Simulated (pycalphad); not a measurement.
All values are pycalphad results on the COST 507 light-alloy database (1999) (1 atm), not direct measurements. The data set is of 1999 and partly superseded. Not assessed as a whole: an extrapolation from subsystems, which can miss ternary compounds. Diffusion is slow at the low end, where real alloys seldom reach equilibrium.

Problem. How does the equilibrium phase assembly of Al-0.5708Zn-2.635Cu (wt.%) change on cooling from 827 °C to 77 °C?

Solution. 
```csv
T (°C),phases above,phases below
652.5,LIQUID,FCC_A1 + LIQUID
594.2,FCC_A1 + LIQUID,FCC_A1
459.8,FCC_A1,ALCU_THETA + FCC_A1
```
Changes were sought between steps of 25 K, so a narrower field can be missed.

Database names, with the compositions (at.%) that they take in these runs: ALCU_THETA: Al 67 Cu 32. FCC_A1 is fcc.
